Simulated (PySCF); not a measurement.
Method: PBE-D3(BJ)/def2-TZVP // B3LYP-D3(BJ)/def2-TZVP in PySCF. Gas-phase values, no solvent. One relaxed conformer stands for a flexible species; it need not be the lowest. 

Reference species (SMILES): `O=C=CO` (neutral, multiplicity 1).

```yaml
HOMO: -5.44 eV
HOMO–LUMO gap: 2.77 eV
```

Changed species: `O=CC=O` (O–C–C–O torsion 180°).

Problem. Give the shifts of the HOMO and HOMO–LUMO gap.

Solution. the HOMO drops by 0.80 eV, to -6.24 eV; the HOMO–LUMO gap falls by 0.80 eV, to 1.97 eV.
